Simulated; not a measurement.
# Direct or indirect: YScCI2 sheet (P3m1)

```
I Y Sc C
1.0
     3.77009    0.00000    0.00000
    -1.88504    3.26499    0.00000
     0.00000    0.00000   37.31951
I Y Sc C
2 1 1 1
Direct
  0.00000 0.00000 0.21547
  0.66667 0.33333 0.39527
  0.66667 0.33333 0.27444
  0.00000 0.00000 0.34131
  0.33333 0.66667 0.30954
```

Method: PBE, independent particles, without spin-orbit coupling, line width 0.05 eV (Gaussian). The band structure gives a fundamental gap of 0.35 eV. The spectrum of vertical transitions near the edge:

```csv
E (eV),"absorbance (%), E ∥ xy"
0.00,0.00
0.12,0.00
0.24,0.00
0.36,0.00
0.48,0.00
0.60,0.00
0.72,0.00
0.84,0.00
0.96,1.65
1.08,6.98
1.20,6.74
1.32,6.29
1.44,6.01
1.56,5.99
1.68,6.34
1.80,10.84
1.92,8.11
2.04,5.79
2.16,8.25
2.28,6.98
```

Is the gap direct or indirect, and about where do vertical transitions set in?

Indirect, by the band path, whose least direct gap is 0.99 eV. The curves fit this: they stay near zero above 0.35 eV and rise only from about 1.0 eV, though a forbidden direct transition would look alike. Lines are broadened by 0.05 eV, which spreads the edge, and phonons, which would give weak absorption from the fundamental gap up, are left out.

Cells made by substitution are models, which may or may not match a known phase.

Measured cost of the runs behind these results (PBE, YScCI2, 5 atoms, k-mesh 8×8×1, cutoff 420 eV), all on 4 threads of Intel Xeon Platinum 8375C at 2.90GHz (Ice Lake), shared host:

| run | dense mesh | wall time |
| --- | --- | --- |
| cell relaxation | – | 32 s |
| SCF and bands | – | 14 s |
| SCF and optical response | 12×12×1 | 67 s |

[Logs are printed without paths, hosts, clocks, repeated set-up lines and the standing remarks that a program may print on its own settings, such as how far it seeks lower states.]
